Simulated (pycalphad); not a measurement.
Computed with pycalphad from the COST 507 light-alloy database (1999), at 1 atm. These are 1990s assessments: newer ones move some temperatures and phases. Amounts are mole fractions of atoms.

Q: Give the equilibrium state of Mg-0.48Mn-1.2Al (at.%) at 502 °C.

A: 
```
T = 775.00 K, P = 101325 Pa, N = 1 mol of atoms
G = -32661 J/mol, H = 13000 J/mol, S = 58.92 J/(mol K)  (SER reference)
chemical potentials (J/mol): Mg -32331, Mn -50414, Al -52599
phase             fraction      x(Mg)      x(Mn)      x(Al)
HCP_A3              0.9908     0.9923   0.000262     0.0074
AL8MN5_D810         0.0092       none     0.4934     0.5066
```

Q: Give the equilibrium state of Mg-0.48Mn-1.2Al (at.%) at 602 °C.

A: 
```
T = 875.00 K, P = 101325 Pa, N = 1 mol of atoms
G = -38750 J/mol, H = 16211 J/mol, S = 62.81 J/(mol K)  (SER reference)
chemical potentials (J/mol): Mg -38407, Mn -53851, Al -60784
phase             fraction      x(Mg)      x(Mn)      x(Al)
HCP_A3              0.9937     0.9894     0.0010     0.0095
CUB_A13             0.0063   0.000209     0.5973     0.4025
```

Database names, with the compositions (at.%) that they take in these runs: AL8MN5_D810: Al 50-58 Mn 42-50. HCP_A3 is hcp; CUB_A13 is β-Mn. An entry "none" or "no" means that the model of the phase leaves that element out.
